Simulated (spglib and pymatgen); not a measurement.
```cif
data_Cl24Nb4Tl4
_chemical_formula_sum 'Nb4 Tl4 Cl24'
_space_group_name_H-M_alt 'C2/c'
_space_group_IT_number 15
_space_group_name_Hall '-C 2yc'
_cell_length_a 11.88295
_cell_length_b 6.24089
_cell_length_c 11.98323
_cell_angle_alpha 90.000
_cell_angle_beta 101.369
_cell_angle_gamma 90.000
loop_
_space_group_symop_operation_xyz
  'x, y, z'
  '-x, -y, -z'
  '-x, y, -z+1/2'
  'x, -y, z+1/2'
  'x+1/2, y+1/2, z'
  '-x+1/2, -y+1/2, -z'
  '-x+1/2, y+1/2, -z+1/2'
  'x+1/2, -y+1/2, z+1/2'
loop_
_atom_site_label
_atom_site_type_symbol
_atom_site_symmetry_multiplicity
_atom_site_Wyckoff_symbol
_atom_site_fract_x
_atom_site_fract_y
_atom_site_fract_z
_atom_site_occupancy
Nb1 Nb 4 c 0.25000 0.25000 0.00000 1
Tl1 Tl 4 e 0.00000 0.07986 0.25000 1
Cl1 Cl 8 f 0.42159 0.09903 0.10629 1
Cl2 Cl 8 f 0.21189 0.40493 0.16994 1
Cl3 Cl 8 f 0.14549 0.06181 0.53096 1
```

Q: List the strongest reflections for neutron radiation (λ = 1.5401 Å).

A: Simulated powder pattern, neutron, λ = 1.5401 Å (kinematic, ideal powder, no thermal factors, coherent scattering alone; the 30 strongest lines at most, above 1 %, up to 2θ = 90°):

```tsv
2θ (°)	I/Imax (%)	hkl
29.16	26	(113)
31.44	58	(-4 0 2)
32.70	100	(-2 2 1)
33.18	96	(-1 1 4)
33.28	96	(312)
43.00	28	(-4 2 2)
43.34	30	(-3 1 5)
43.50	30	(511)
50.98	69	(133)
52.07	35	(206)
56.79	37	(-6 2 3)
57.03	36	(-5 1 6)
57.22	37	(710)
61.07	33	(-3 3 5)
61.20	33	(531)
61.57	28	(-2 4 1)
62.80	31	(027)+(-2 4 2)
62.92	31	(425)
65.63	25	(-8 0 4)
79.49	20	(-6 4 3)
80.48	22	(-4 2 9)
80.82	22	(823)
83.90	19	(-1 5 4)
83.96	19	(352)
84.73	18	(047)
84.84	18	(445)
86.14	20	(1 1 10)
86.30	20	(518)
87.47	32	(-7 3 7)
87.69	32	(-9 3 1)
```

Coordinates from mp-1209881 of the Materials Project (computed, not measured). Worked out with spglib and pymatgen to 0.01 Å.
